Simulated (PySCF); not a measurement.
Gas-phase reaction: GeH₂ + 2 GeH₃F = Ge₂H₆ + GeH₂F₂

Computed with PySCF and rigid-rotor harmonic-oscillator thermochemistry at 1 bar. † marks an energy on the PBE0/def2-TZVP geometry and frequencies. MP2 freezes the core. All species are closed-shell singlets. Ge: all electrons, no relativistic terms. GeH₂, GeH₂F₂: computed as isolated molecules; such fragments, hydroxides, amides, oligomers or adducts are transient or little studied in the gas. MP2 isn't extrapolated to the basis-set limit; its ΔH°(298 K) is -219.1 kJ in def2-SVP and -229.1 kJ in def2-TZVPP. The harmonic model lacks anharmonicity and excited electronic states, which grow with temperature; levels with a mode under 35 cm⁻¹ are left out. Internal rotation in Ge₂H₆ is treated as a harmonic vibration of one conformer, which makes the entropy rough.

ΔH° and ΔS° at 298 K: HF/def2-TZVP† -173 kJ, -147 J/K; M06-2X/def2-TZVP† -195 kJ, -147 J/K; MP2/def2-SVP† -219 kJ, -147 J/K; MP2/def2-TZVPP† -229 kJ, -147 J/K; PBE/def2-TZVP† -206 kJ, -147 J/K; PBE0/def2-QZVP† -213 kJ, -147 J/K.

With the heat capacities included, give log10 K (1 bar) at 500, 600, 1200, 1400, 2500 K from HF/def2-TZVP†, M06-2X/def2-TZVP†, MP2/def2-SVP†, MP2/def2-TZVPP†, PBE/def2-TZVP†, PBE0/def2-QZVP†.


```csv
T (K),HF/def2-TZVP†,M06-2X/def2-TZVP†,MP2/def2-SVP†,MP2/def2-TZVPP†,PBE/def2-TZVP†,PBE0/def2-QZVP†
500,10.4,12.8,15.3,16.3,13.9,14.6
600,7.4,9.4,11.5,12.4,10.3,11.0
1200,0.2,1.2,2.3,2.7,1.7,2.0
1400,-0.8,0.1,1.0,1.3,0.5,0.7
2500,-3.2,-2.8,-2.3,-2.1,-2.5,-2.4
```
